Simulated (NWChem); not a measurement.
A series in which one site is exchanged, each optimised at B3LYP/6-31G* with NWChem, gas phase unless a solvent is named. Pople sets run with spherical d functions. This build's default masses of Se (78.918 u) and Br (79.917 u) are each other's, which moves their modes by up to 0.6 %.

A: C#CC=C=CF (C₅H₃F; site = H)
B: C(Br)(C#C)=C=CF (C5H2BrF; site = Br)
C: C#CC(Cl)=C=CF (C$_{5}$H$_{2}$ClF; site = Cl)
D: C#CC(F)=C=CF (C₅H₂F₂; site = F)

Values for A:

| Property | Value |
|---|---|
| dipole (D), B3LYP/6-31G* | 1.42 |
| highest harmonic frequency (cm⁻¹), B3LYP/6-31G* | 3496 |
| vertical ionisation energy, ΔSCF, PBE0/def2-SVP (eV) | 9.58 |
| SMD solvation free energy in water, B3LYP/6-31G* (kcal/mol) | 0.4 |

Task: How do these values change for the other members?

Result: 
```tsv
change from A	B	C	D
dipole (D), B3LYP/6-31G*	+0.46	+0.48	+0.47
highest harmonic frequency (cm⁻¹), B3LYP/6-31G*	-2	-2	-2
vertical ionisation energy, ΔSCF, PBE0/def2-SVP (eV)	-0.15	-0.05	+0.11
SMD solvation free energy in water, B3LYP/6-31G* (kcal/mol)	-0.3	+0.4	+1.1
```
